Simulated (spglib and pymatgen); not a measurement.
**SnAu: one structure**

SnAu: hexagonal, a = 4.3610 Å, b = 4.3610 Å, c = 5.5940 Å, α = 90.00°, β = 90.00°, γ = 120.00°.

### Question
Give the spacings of the planes (133) and (0 -1 2) and the angle between them.

### Answer
d(133) = 0.913 Å, d(0 -1 2) = 2.248 Å, angle between normals 96.3°; both lie in the zone [9 -2 -1].

### Question
Give the spacings of the planes (-1 3 1) and (-2 3 1) and the angle between them.

### Answer
d(-1 3 1) = 1.383 Å, d(-2 3 1) = 1.383 Å, angle between normals 21.1°; both lie in the zone [0 -1 3].

### Question
Compute d for (201) and (3 -1 1) and their interplanar angle.

### Answer
d(201) = 1.789 Å, d(3 -1 1) = 1.383 Å, angle between normals 18.8°; both lie in the zone [1 1 -2].

Coordinates from mp-1775 of the Materials Project (computed, not measured). Worked out with spglib and pymatgen to 0.01 Å.
